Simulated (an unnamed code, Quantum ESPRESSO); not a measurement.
# Work function of Re(0001), 4 layers, one monolayer of Br on top sites, part 4 of 5

Wanted: work functions and the surface dipole of Re(0001), 4 layers, one monolayer of Br on top sites at several levels, with their cost.

Quantum ESPRESSO 7.5; plane-wave DFT, PBE, GBRV ultrasoft pseudopotentials; geometry and cross-check by the unnamed code with PAW datasets.

So far. Step 8 (SCF with pw.x: open boundaries by the effective …): The upper level is 4.107 eV against 4.105 eV from the periodic run.

## Step 9: Self-consistent run: revPBE, GBRV ultrasoft

Next, another level on the same atoms.

Level of this step: plane-wave DFT, revPBE, GBRV ultrasoft pseudopotentials made under PBE (Quantum ESPRESSO 7.5). input_dft overrides the functional of the files.

gbrv-revpbe.in

```
&control
  prefix = 'gbrv-revpbe'
  outdir = './out'
  pseudo_dir = './pseudo'
  calculation = 'scf'
  tprnfor = .true.
/
&system
  ibrav = 0
  nat = 5
  ntyp = 2
  ecutwfc = 40
  ecutrho = 200
  input_dft = 'revpbe'
  occupations = 'smearing'
  smearing = 'mv'
  degauss = 0.02
  assume_isolated = 'esm'
  esm_bc = 'bc1'
/
&electrons
  conv_thr = 1e-07
  mixing_beta = 0.4
  electron_maxstep = 120
  mixing_mode = 'local-TF'
/
ATOMIC_SPECIES
  Re  186.2070  re_pbe_v1.2.uspp.F.UPF
  Br  79.9040  br_pbe_v1.4.uspp.F.UPF
CELL_PARAMETERS angstrom
  2.75999999997399 0.00000000000000 0.00000000000000
  1.37999999998699 2.39023011442253 0.00000000000000
  0.00000000000000 0.00000000000000 25.68610000000000
ATOMIC_POSITIONS crystal
  Re  0.666666666667 0.666666666667 -0.180338302240
  Re  0.000000000000 0.000000000000 -0.093571529540
  Re  0.666666666667 0.666666666667 -0.003735433514
  Re  -0.000000000000 0.000000000000 0.079510386225
  Br  -0.000000000000 0.000000000000 0.180338302240
K_POINTS automatic
  12 12 1 0 0 0
```

Run with:

```console
$ OMP_NUM_THREADS=1 mpirun -n 4 pw.x -nk 4 -in gbrv-revpbe.in > gbrv-revpbe.out
```

What it wrote:

```text
[banner, memory and clock lines left out]
Program PWSCF v.7.5 starts
[citation notice left out]

[...]
Message from routine setup:
[...]
bravais-lattice index     =            0
     lattice parameter (alat)  =       5.2156  a.u.
     unit-cell volume          =    1143.5195 (a.u.)^3
     number of atoms/cell      =            5
     number of atomic types    =            2
     number of electrons       =        67.00
     number of Kohn-Sham states=           41
     kinetic-energy cutoff     =      40.0000  Ry
     charge density cutoff     =     200.0000  Ry
     scf convergence threshold =      1.0E-07
     mixing beta               =       0.4000
     number of iterations used =            8  local-TF  mixing
     Exchange-correlation= REVPBE
                           (   1   4   4   4   0   0   0)

     Effective Screening Medium Method
     Boundary Conditions: Vacuum-Slab-Vacuum
     total charge in unit cell        =   0.0000
     grid points for fit at edges     =        4

[...]
PseudoPot. # 1 for Re read from file:
     ./pseudo/re_pbe_v1.2.uspp.F.UPF
     Pseudo is Ultrasoft + core correction, Zval = 15.0
     Generated by new atomic code, or converted to UPF format
     Using radial grid of  981 points,  8 beta functions with:
                l(1) =   0
                l(2) =   0
                l(3) =   1
                l(4) =   1
                l(5) =   2
                l(6) =   2
                l(7) =   3
                l(8) =   3
     Q(r) pseudized with  8 coefficients,  rinner =    1.150   1.150   1.150
                                                       1.150   1.150   1.150
                                                       1.150

     PseudoPot. # 2 for Br read from file:
     ./pseudo/br_pbe_v1.4.uspp.F.UPF
     Pseudo is Ultrasoft + core correction, Zval =  7.0
     Generated by new atomic code, or converted to UPF format
     Using radial grid of  879 points,  6 beta functions with:
                l(1) =   0
                l(2) =   0
                l(3) =   1
                l(4) =   1
                l(5) =   2
                l(6) =   2
     Q(r) pseudized with  8 coefficients,  rinner =    1.100   1.100   1.100
                                                       1.100   1.100

     atomic species   valence    mass     pseudopotential
     Re               15.00   186.20700     Re( 1.00)
     Br                7.00    79.90400     Br( 1.00)

      6 Sym. Ops. (no inversion) found

[...]
number of k points=    19  Marzari-Vanderbilt smearing, width (Ry)=  0.0200
[...]
Dense  grid:    54729 G-vectors     FFT dimensions: (  24,  24, 225)

     Smooth grid:    39195 G-vectors     FFT dimensions: (  24,  24, 200)

     Initial potential from superposition of free atoms

     starting charge      64.9998, renormalised to      67.0000

     negative rho (up, down):  5.239E-01 0.000E+00
     Starting wfcs are   56 randomized atomic wfcs

     Self-consistent Calculation

     iteration #  1     ecut=    40.00 Ry     beta= 0.40
     Davidson diagonalization with overlap
     c_bands:  2 eigenvalues not converged
     c_bands:  3 eigenvalues not converged
     c_bands:  3 eigenvalues not converged
     c_bands:  2 eigenvalues not converged
     ethr =  1.00E-02,  avg # of iterations = 13.9

     negative rho (up, down):  5.597E-01 0.000E+00

     total energy              =    -805.36703638 Ry
     estimated scf accuracy    <     650.73843748 Ry

     iteration #  2     ecut=    40.00 Ry     beta= 0.40
[...]
negative rho (up, down):  6.076E-01 0.000E+00

[...]
total energy              =    -802.26943013 Ry
     estimated scf accuracy    <     202.33634728 Ry

     iteration #  3     ecut=    40.00 Ry     beta= 0.40
[...]
c_bands:  1 eigenvalues not converged
     c_bands:  2 eigenvalues not converged
[...]
negative rho (up, down):  5.698E-01 0.000E+00

[...]
total energy              =    -806.26108401 Ry
     estimated scf accuracy    <      28.71369045 Ry

     iteration #  4     ecut=    40.00 Ry     beta= 0.40
[...]
negative rho (up, down):  5.561E-01 0.000E+00

[...]
total energy              =    -806.15552095 Ry
     estimated scf accuracy    <      17.96280061 Ry

     iteration #  5     ecut=    40.00 Ry     beta= 0.40
[...]
negative rho (up, down):  5.360E-01 0.000E+00

[...]
total energy              =    -804.34198406 Ry
     estimated scf accuracy    <      11.07978806 Ry

     iteration #  6     ecut=    40.00 Ry     beta= 0.40
[...]
c_bands:  3 eigenvalues not converged
     c_bands:  4 eigenvalues not converged
[...]
negative rho (up, down):  5.290E-01 0.000E+00

[...]
total energy              =    -804.45608266 Ry
     estimated scf accuracy    <     580.04071750 Ry

[...]
iteration # 54     ecut=    40.00 Ry     beta= 0.40
[...]
negative rho (up, down):  5.335E-01 0.000E+00

[...]
total energy              =    -809.48268966 Ry
     estimated scf accuracy    <       0.00000039 Ry

     iteration # 55     ecut=    40.00 Ry     beta= 0.40
[...]
negative rho (up, down):  5.335E-01 0.000E+00

[...]
total energy              =    -809.48266660 Ry
     estimated scf accuracy    <       0.00000013 Ry

     iteration # 56     ecut=    40.00 Ry     beta= 0.40
[...]
negative rho (up, down):  5.335E-01 0.000E+00

[...]
total energy              =    -809.48265887 Ry
     estimated scf accuracy    <       0.00000011 Ry

     iteration # 57     ecut=    40.00 Ry     beta= 0.40
[...]
negative rho (up, down):  5.334E-01 0.000E+00

[...]
End of self-consistent calculation

          k = 0.0000 0.0000 0.0000 (  4813 PWs)   bands (ev):

   -84.4519 -84.3663 -84.3223 -84.2355 -46.7497 -46.5190 -46.0570 -45.8070
   -45.8070 -45.7241 -45.6869 -45.6869 -45.6498 -45.6498 -45.5613 -45.5613
   -23.0305 -13.7912 -12.6519 -11.4633 -10.9844 -10.5632  -6.5437  -6.4649
    -6.0910  -6.0910  -6.0008  -6.0008  -5.6046  -5.5950  -5.5950  -5.3559
    -5.3559  -4.3373  -3.6493  -3.6493  -2.8713  -2.8713  -2.2677  -2.2675
    -2.1135

          k = 0.0000 0.0962 0.0000 (  4881 PWs)   bands (ev):

   -84.4462 -84.3620 -84.3163 -84.2319 -46.7286 -46.5100 -46.0721 -45.8608
   -45.8239 -45.7792 -45.7229 -45.7045 -45.6818 -45.6626 -45.6151 -45.5722
   -22.8841 -13.5158 -12.4007 -11.2255 -10.7022 -10.3682  -6.8322  -6.6022
    -6.4045  -6.1812  -5.8709  -5.7842  -5.7828  -5.6334  -5.4278  -5.3824
    -5.1438  -4.6942  -4.0115  -3.7863  -3.3842  -3.0256  -2.7002  -2.4159
    -2.1489

[...]
the Fermi energy is    -4.4867 ev

!    total energy              =    -809.48266313 Ry
     estimated scf accuracy    <       0.00000004 Ry
     smearing contrib. (-TS)   =       0.00230360 Ry
     internal energy E=F+TS    =    -809.48496674 Ry

     The total energy is F=E-TS. E is the sum of the following terms:
     one-electron contribution =   15563.22545496 Ry
     hartree contribution      =   -7803.02600937 Ry
     xc contribution           =    -236.62937002 Ry
     ewald contribution        =   -8333.05504231 Ry

     convergence has been achieved in  57 iterations

     negative rho (up, down):  5.334E-01 0.000E+00

     Forces acting on atoms (cartesian axes, Ry/au):

     atom    1 type  1   force =     0.00000000    0.00000000    0.04036794
     atom    2 type  1   force =     0.00000000    0.00000000   -0.04267465
     atom    3 type  1   force =     0.00000000    0.00000000   -0.00448979
     atom    4 type  1   force =     0.00000000    0.00000000    0.00426575
     atom    5 type  2   force =     0.00000000    0.00000000    0.00293746

     Total force =     0.059141     Total SCF correction =     0.001533

[...]
```

Numbers from this step:

| Property | Result |
| --- | --- |
| free energy | -11013.5727 eV |
| Fermi energy | -4.487 eV |
| vacuum line at the lower end of the cell, over the Fermi level | 4.961 eV |
| vacuum line at the upper end of the cell, over the Fermi level | 4.013 eV |

The potential energy, planar mean oscillates, so the rows of the table below give means over windows of 2.29 Å about each position, cut where the curve ends. Its maxima inside the range that stand out by 2 % of the span (Å: eV): -3.5: -2.10, -1.3: -1.50, 1.0: -3.14, 3.4: 1.10, 4.7: 9.63. Its minima: -4.5: -14.4, -2.5: -14.7, -0.2: -14.5, 1.9: -14.4, 4.1: -6.44, 5.2: -5.95.

Electrostatic potential energy of an electron; zero at the Fermi level. The potential energy, planar mean by z; means over each step:

```
 z (Å)  potential energy, planar mean (eV)
-11.64                                4.96
 -9.36                                4.96
 -7.07                                4.44
 -4.78                               -8.99
 -2.49                               -9.58
 -0.20                               -9.51
  2.09                               -9.35
  4.38                             -0.0606
  6.67                                3.41
  8.96                                4.01
 11.25                                4.01
```

The upper face goes from 4.107 eV (PBE, GBRV) to 4.013 eV, a change of -0.094 eV.

## Step 10: Self-consistent run: LDA, GBRV ultrasoft

Level of this step: plane-wave DFT, LDA, GBRV ultrasoft pseudopotentials (Quantum ESPRESSO 7.5).

gbrv-lda.in, as its differences from the input of step 9:

```diff
@@ -1,3 +1,3 @@
 &control
-  prefix = 'gbrv-revpbe'
+  prefix = 'gbrv-lda'
   outdir = './out'
@@ -13,3 +13,2 @@
   ecutrho = 200
-  input_dft = 'revpbe'
   occupations = 'smearing'
@@ -27,4 +26,4 @@
 ATOMIC_SPECIES
-  Re  186.2070  re_pbe_v1.2.uspp.F.UPF
-  Br  79.9040  br_pbe_v1.4.uspp.F.UPF
+  Re  186.2070  re_lda_v1.2.uspp.F.UPF
+  Br  79.9040  br_lda_v1.4.uspp.F.UPF
 CELL_PARAMETERS angstrom
```

Run with:

```console
$ OMP_NUM_THREADS=1 mpirun -n 4 pw.x -nk 4 -in gbrv-lda.in > gbrv-lda.out
```

What it wrote:

```text
[banner, memory and clock lines left out]
Program PWSCF v.7.5 starts
[citation notice left out]

[...]
Message from routine setup:
[...]
bravais-lattice index     =            0
     lattice parameter (alat)  =       5.2156  a.u.
     unit-cell volume          =    1143.5195 (a.u.)^3
     number of atoms/cell      =            5
     number of atomic types    =            2
     number of electrons       =        67.00
     number of Kohn-Sham states=           41
     kinetic-energy cutoff     =      40.0000  Ry
     charge density cutoff     =     200.0000  Ry
     scf convergence threshold =      1.0E-07
     mixing beta               =       0.4000
     number of iterations used =            8  local-TF  mixing
     Exchange-correlation=  SLA  PZ   NOGX NOGC
                           (   1   1   0   0   0   0   0)

     Effective Screening Medium Method
     Boundary Conditions: Vacuum-Slab-Vacuum
     total charge in unit cell        =   0.0000
     grid points for fit at edges     =        4

[...]
PseudoPot. # 1 for Re read from file:
     ./pseudo/re_lda_v1.2.uspp.F.UPF
     Pseudo is Ultrasoft + core correction, Zval = 15.0
     Generated by new atomic code, or converted to UPF format
     Using radial grid of  981 points,  8 beta functions with:
                l(1) =   0
                l(2) =   0
                l(3) =   1
                l(4) =   1
                l(5) =   2
                l(6) =   2
                l(7) =   3
                l(8) =   3
     Q(r) pseudized with  8 coefficients,  rinner =    1.150   1.150   1.150
                                                       1.150   1.150   1.150
                                                       1.150

     PseudoPot. # 2 for Br read from file:
     ./pseudo/br_lda_v1.4.uspp.F.UPF
     Pseudo is Ultrasoft + core correction, Zval =  7.0
     Generated by new atomic code, or converted to UPF format
     Using radial grid of  879 points,  6 beta functions with:
                l(1) =   0
                l(2) =   0
                l(3) =   1
                l(4) =   1
                l(5) =   2
                l(6) =   2
     Q(r) pseudized with  8 coefficients,  rinner =    1.100   1.100   1.100
                                                       1.100   1.100

     atomic species   valence    mass     pseudopotential
     Re               15.00   186.20700     Re( 1.00)
     Br                7.00    79.90400     Br( 1.00)

      6 Sym. Ops. (no inversion) found

[...]
number of k points=    19  Marzari-Vanderbilt smearing, width (Ry)=  0.0200
[...]
Dense  grid:    54729 G-vectors     FFT dimensions: (  24,  24, 225)

     Smooth grid:    39195 G-vectors     FFT dimensions: (  24,  24, 200)

     Initial potential from superposition of free atoms

     starting charge      64.9998, renormalised to      67.0000

     negative rho (up, down):  5.331E-01 0.000E+00
     Starting wfcs are   56 randomized atomic wfcs

     Self-consistent Calculation

     iteration #  1     ecut=    40.00 Ry     beta= 0.40
     Davidson diagonalization with overlap
     c_bands:  2 eigenvalues not converged
     c_bands:  2 eigenvalues not converged
     c_bands:  3 eigenvalues not converged
     c_bands:  1 eigenvalues not converged
     c_bands:  3 eigenvalues not converged
     ethr =  1.00E-02,  avg # of iterations = 14.0

     negative rho (up, down):  5.658E-01 0.000E+00

     total energy              =    -806.14002813 Ry
     estimated scf accuracy    <     650.41500567 Ry

     iteration #  2     ecut=    40.00 Ry     beta= 0.40
[...]
negative rho (up, down):  5.971E-01 0.000E+00

[...]
total energy              =    -802.01182864 Ry
     estimated scf accuracy    <     209.43926282 Ry

     iteration #  3     ecut=    40.00 Ry     beta= 0.40
[...]
c_bands:  2 eigenvalues not converged
     c_bands:  4 eigenvalues not converged
     c_bands:  1 eigenvalues not converged
[...]
negative rho (up, down):  5.549E-01 0.000E+00

[...]
total energy              =    -806.64725672 Ry
     estimated scf accuracy    <      28.26945988 Ry

     iteration #  4     ecut=    40.00 Ry     beta= 0.40
[...]
negative rho (up, down):  5.461E-01 0.000E+00

[...]
total energy              =    -806.43770893 Ry
     estimated scf accuracy    <      19.38533478 Ry

     iteration #  5     ecut=    40.00 Ry     beta= 0.40
[...]
negative rho (up, down):  5.427E-01 0.000E+00

[...]
total energy              =    -804.20356630 Ry
     estimated scf accuracy    <      11.51607911 Ry

     iteration #  6     ecut=    40.00 Ry     beta= 0.40
[...]
c_bands:  1 eigenvalues not converged
     c_bands:  3 eigenvalues not converged
     c_bands:  5 eigenvalues not converged
     c_bands:  2 eigenvalues not converged
[...]
negative rho (up, down):  5.337E-01 0.000E+00

[...]
total energy              =    -804.45597462 Ry
     estimated scf accuracy    <     576.03743858 Ry

[...]
iteration # 64     ecut=    40.00 Ry     beta= 0.40
[...]
negative rho (up, down):  5.385E-01 0.000E+00

[...]
total energy              =    -809.29017845 Ry
     estimated scf accuracy    <       0.00000148 Ry

     iteration # 65     ecut=    40.00 Ry     beta= 0.40
[...]
negative rho (up, down):  5.385E-01 0.000E+00

[...]
total energy              =    -809.29019261 Ry
     estimated scf accuracy    <       0.00000015 Ry

     iteration # 66     ecut=    40.00 Ry     beta= 0.40
[...]
negative rho (up, down):  5.385E-01 0.000E+00

[...]
total energy              =    -809.29009223 Ry
     estimated scf accuracy    <       0.00000023 Ry

     iteration # 67     ecut=    40.00 Ry     beta= 0.40
[...]
negative rho (up, down):  5.385E-01 0.000E+00

[...]
End of self-consistent calculation

          k = 0.0000 0.0000 0.0000 (  4813 PWs)   bands (ev):

   -84.8022 -84.7240 -84.6788 -84.5900 -47.0899 -46.8552 -46.3885 -46.1399
   -46.1399 -46.0588 -46.0258 -46.0258 -45.9901 -45.9901 -45.9003 -45.9003
   -23.4611 -14.1795 -13.0472 -11.8602 -11.3878 -10.9711  -6.9539  -6.8845
    -6.5246  -6.5246  -6.4392  -6.4392  -6.0310  -6.0310  -6.0123  -5.7892
    -5.7892  -4.7083  -4.0904  -4.0904  -3.3003  -3.3001  -2.6925  -2.6908
    -2.5030

          k = 0.0000 0.0962 0.0000 (  4881 PWs)   bands (ev):

   -84.7964 -84.7197 -84.6728 -84.5864 -47.0687 -46.8462 -46.4041 -46.1941
   -46.1571 -46.1163 -46.0634 -46.0436 -46.0188 -46.0030 -45.9546 -45.9112
   -23.3148 -13.9032 -12.7954 -11.6208 -11.1040 -10.7745  -7.2398  -7.0238
    -6.8260  -6.6137  -6.3038  -6.2209  -6.2094  -6.0637  -5.8440  -5.8176
    -5.5762  -5.0845  -4.4489  -4.2269  -3.8150  -3.4521  -3.1264  -2.8425
    -2.5828

[...]
the Fermi energy is    -4.8975 ev

!    total energy              =    -809.29008147 Ry
     estimated scf accuracy    <       0.00000001 Ry
     smearing contrib. (-TS)   =       0.00223519 Ry
     internal energy E=F+TS    =    -809.29231666 Ry

     The total energy is F=E-TS. E is the sum of the following terms:
     one-electron contribution =   15562.11192218 Ry
     hartree contribution      =   -7803.01531603 Ry
     xc contribution           =    -235.33388049 Ry
     ewald contribution        =   -8333.05504231 Ry

     convergence has been achieved in  67 iterations

     negative rho (up, down):  5.385E-01 0.000E+00

     Forces acting on atoms (cartesian axes, Ry/au):

     atom    1 type  1   force =    -0.00000000   -0.00000000    0.07077077
     atom    2 type  1   force =     0.00000000    0.00000000   -0.04591005
     atom    3 type  1   force =     0.00000000    0.00000000    0.00271521
     atom    4 type  1   force =     0.00000000    0.00000000   -0.01130751
     atom    5 type  2   force =     0.00000000    0.00000000   -0.01616014

     Total force =     0.086675     Total SCF correction =     0.000640

[...]
```

Read from the output:

| Property | Result |
| --- | --- |
| free energy | -11010.9525 eV |
| Fermi energy | -4.897 eV |
| vacuum line at the lower end of the cell, over the Fermi level | 5.384 eV |
| vacuum line at the upper end of the cell, over the Fermi level | 4.411 eV |

Electrostatic potential energy of an electron; zero at the Fermi level. The potential energy, planar mean by z:

| z (Å) | potential energy, planar mean (eV) |
| --- | --- |
| -12.5 | 5.38 |
| -12.0 | 5.38 |
| -11.5 | 5.38 |
| -11.0 | 5.38 |
| -10.5 | 5.38 |
| -10.0 | 5.38 |
| -9.5 | 5.38 |
| -9.0 | 5.38 |
| -8.5 | 5.38 |
| -8.0 | 5.37 |
| -7.5 | 5.33 |
| -7.0 | 5.19 |
| -6.5 | 4.68 |
| -6.0 | 2.90 |
| -5.5 | -3.29 |
| -5.0 | -13.3 |
| -4.5 | -14.1 |
| -4.0 | -9.24 |
| -3.5 | -1.82 |
| -3.0 | -10.2 |
| -2.5 | -14.4 |
| -2.0 | -13.2 |
| -1.5 | -3.24 |
| -1.0 | -3.20 |
| -0.5 | -13.1 |
| 0.0 | -14.2 |
| 0.5 | -10.2 |
| 1.0 | -2.76 |
| 1.5 | -11.3 |
| 2.0 | -14.1 |
| 2.5 | -12.4 |
| 3.0 | -1.88 |
| 3.5 | 1.30 |
| 4.0 | -5.60 |
| 4.5 | 7.30 |
| 5.0 | -1.77 |
| 5.5 | -0.596 |
| 6.0 | 3.43 |
| 6.5 | 4.23 |
| 7.0 | 4.38 |
| 7.5 | 4.40 |
| 8.0 | 4.41 |
| 8.5 | 4.41 |
| 9.0 | 4.41 |
| 9.5 | 4.41 |
| 10.0 | 4.41 |
| 10.5 | 4.41 |
| 11.0 | 4.41 |
| 11.5 | 4.41 |
| 12.0 | 4.41 |
| 12.5 | 4.41 |

The upper face goes from 4.107 eV (PBE, GBRV) to 4.411 eV, a change of +0.305 eV.

[end of part 4 of 5]

[Logs are printed without paths, hosts, clocks, repeated set-up lines and the standing remarks that a program may print on its own settings, such as how far it seeks lower states.]

[Hosts, paths, dates, database ids (printed as entryN), source tags and the programs' standing remarks are cut or masked in the printed files.]

[Maps of the electrostatic potential energy from the unnamed code leave out the sawtooth potential of an applied field or a dipole correction, so their vacuum need not be flat; planar profiles and work functions include it.]
